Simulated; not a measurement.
Input and output of a self-consistent single point for WSi₂ (I4/mmm, 3 atoms in the cell) (unnamed code).

Method of the run: PBEsol, PAW files made with PBE (plane waves; the unnamed code).

```
WSi2
1.0
   -1.64448     1.64448     4.01131
    1.64448    -1.64448     4.01131
    1.64448     1.64448    -4.01131
Si W
2 1
Direct
  0.66500   0.66500   0.00000
  0.33500   0.33500   0.00000
  0.00000   0.00000   0.00000
```

Reference input (self-consistent single point, DFT, LDA (PW92), plane waves, PAW files made with PBE): basis.ecutwfc = 420 eV; kpoints.mp_grid.grid = 10 10 10; hamiltonian.xc = lda; hamiltonian.pseudopotentials = {kind: paw} (an earlier, softer set of the program's PAW files); scf.occupations.method = cold; scf.occupations.width = 0.272 eV. This run's input differs from it in these lines:

Input for the unnamed code:
```diff
@@ -14,3 +14,3 @@
 hamiltonian:
-  xc: lda
+  xc: pbesol
   pseudopotentials: { paw: { folder: ./paw }, kind: paw }
```

Log, with long lists cut:

```
SCF iter   1: F=—  HF=-11502.105481 eV  |F-HF|=—  |Δ(HF+E_count)|=         —  Δρ=4.97e-2  dr2=1.21e0  ethr=3.10e-3  ⟨swp⟩=5.1  Hψ=8623  notcnv=0
all-band conjugate gradients solve this SCF's bands
preconditioner: auto → Kerker (q_TF=auto, 2.436 Å⁻¹)
SCF iter   2: F=—  HF=-11501.816630 eV  |F-HF|=—  |Δ(HF+E_count)|=   2.89e-1  S|Δr|=    0.00e0  Δρ=2.51e-2  dr2=2.21e-1  ethr=3.10e-3  ⟨swp⟩=2.6  Hψ=3202  notcnv=0
SCF iter   3: F=—  HF=-11501.742956 eV  |F-HF|=—  |Δ(HF+E_count)|=   7.37e-2  S|Δr|=    0.00e0  Δρ=7.67e-3  dr2=2.13e-2  ethr=1.00e-3  ⟨swp⟩=2.4  Hψ=2462  notcnv=0
SCF iter   4: F=—  HF=-11501.735227 eV  |F-HF|=—  |Δ(HF+E_count)|=   7.73e-3  S|Δr|=    0.00e0  Δρ=5.74e-4  dr2=7.83e-5  ethr=9.70e-5  ⟨swp⟩=2.6  Hψ=2310  notcnv=0
SCF iter   5: F=—  HF=-11501.735204 eV  |F-HF|=—  |Δ(HF+E_count)|=   2.39e-5  S|Δr|=    0.00e0  Δρ=7.21e-5  dr2=2.12e-6  ethr=3.56e-7  ⟨swp⟩=2.3  Hψ=2431  notcnv=0
SCF iter   6: F=-11501.735203 eV  HF=-11501.735203 eV  |F-HF|=4.49e-8  |Δ(HF+E_count)|=   1.39e-7  S|Δr|=    0.00e0  Δρ=1.45e-5  dr2=9.80e-8  ethr=4.55e-10  ⟨swp⟩=6.6  Hψ=7570  notcnv=0
SCF 1 converged in 6 iterations: F = -11501.735203 eV  dr2 = 9.80e-8
Stability not checked (fill_not_monotonic)
Free energy (F): -11501.735203 eV
Internal energy: -11501.742073 eV  (E = F + TS)
E sigma→0 (E₀):  -11501.737493 eV
Entropy (-TS):   0.006869 eV (2.290 meV/atom)
Fermi energy:    15.205449 eV
--- Forces (eV/Å), atoms counted from 1 ---
  atom   1  Si    -0.00000000     0.00000000    -0.11953533
  atom   2  Si     0.00000000     0.00000000     0.11953533
  atom   3  W     -0.00000000     0.00000000     0.00000000
--- Stress (GPa, compression-positive) ---
      -15.095278       0.000000       0.000000
        0.000000     -15.095278      -0.000000
        0.000000      -0.000000     -16.644354
  P = ⅓ Tr σ = -15.6116 GPa (-156.116 kbar)
  The stress holds the Pulay correction. Without it, at fixed plane waves, as pw.x and ABINIT print it: P = -15.6413 GPa
```

The run converged in 6 iterations. Against the reference run the pressure goes from -18.72 to -15.61 GPa and the largest force goes from 0.190 to 0.120 eV/Å.

The starting cell has typed, rounded lattice constants, without a prior relaxation at this level. Its lattice was rescaled by a random factor within 2.5 % of one. Spin polarisation is off. With a pressure of about -16 GPa the cell is away from its equilibrium volume at this level. The unnamed code's pressure includes its estimate of the finite-basis (Pulay) stress.
